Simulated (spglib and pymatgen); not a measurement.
```cif
data_Au2Ce2Sb2
_chemical_formula_sum 'Ce2 Sb2 Au2'
_space_group_name_H-M_alt 'P63/mmc'
_space_group_IT_number 194
_space_group_name_Hall '-P 6c 2c'
_cell_length_a 4.71786
_cell_length_b 4.71786
_cell_length_c 7.98029
_cell_angle_alpha 90.000
_cell_angle_beta 90.000
_cell_angle_gamma 120.000
loop_
_atom_site_label
_atom_site_type_symbol
_atom_site_symmetry_multiplicity
_atom_site_Wyckoff_symbol
_atom_site_fract_x
_atom_site_fract_y
_atom_site_fract_z
_atom_site_occupancy
Ce1 Ce 2 a 0.00000 0.00000 0.00000 1
Sb1 Sb 2 d 0.66667 0.33333 0.25000 1
Au1 Au 2 c 0.33333 0.66667 0.25000 1
```

Question: Describe the stacking of atomic layers parallel to (110) and the surface mesh of an ideal cut.

Answer: Surface mesh 7.980 Å × 8.172 Å, angle 90.0°, area 65.21 Å². The stacking repeats (up to a lateral shift) every 2.359 Å. Layers (atoms within 0.1 Å grouped), per mesh:

```json
[
 {"layer": "1", "height (Å)": "0.00", "atoms": "Ce2 Au2 Sb2", "gap to next (Å)": "2.36"}
]
```

Coordinates from mp-1018676 of the Materials Project (computed, not measured). (spglib and pymatgen; tolerance 0.01 Å.)
